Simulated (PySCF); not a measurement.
Gas-phase reaction: 3 N₂H₂ + 4 SiH₃ = 4 HSiNH₂ + 2 NH₃

Computed with PySCF and rigid-rotor harmonic-oscillator thermochemistry at 1 bar. † marks an energy on the PBE0/def2-TZVP geometry and frequencies; other levels use their own. MP2 and CCSD(T) freeze the core. 6-31G* has spherical d functions here. Open shells (unrestricted): SiH₃ (multiplicity 2); the rest are closed-shell singlets. B3LYP is the form with VWN-RPA correlation. HSiNH₂: computed as isolated molecules; such fragments, hydroxides, amides, oligomers or adducts are transient or little studied in the gas. MP2 isn't extrapolated to the basis-set limit. CCSD(T) isn't extrapolated to the basis-set limit.

```
level                ΔH°(298 K), kJ
-------------------  --------------
B3LYP/6-31G*                      ?
CCSD(T)/def2-SVP†                 ?
CCSD(T)/def2-TZVPP†            -996
HF/def2-TZVP†                  -802
M06-2X/def2-TZVP†             -1034
MP2/def2-TZVPP†                   ?
PBE/def2-SVP                   -903
PBE/def2-TZVP†                    ?
ωB97X-V/def2-TZVP†             -977
```

Question: What belongs in the gaps?

Answer: 
- B3LYP/6-31G*, ΔH°(298 K), kJ: -890
- CCSD(T)/def2-SVP†, ΔH°(298 K), kJ: -876
- MP2/def2-TZVPP†, ΔH°(298 K), kJ: -1033
- PBE/def2-TZVP†, ΔH°(298 K), kJ: -955
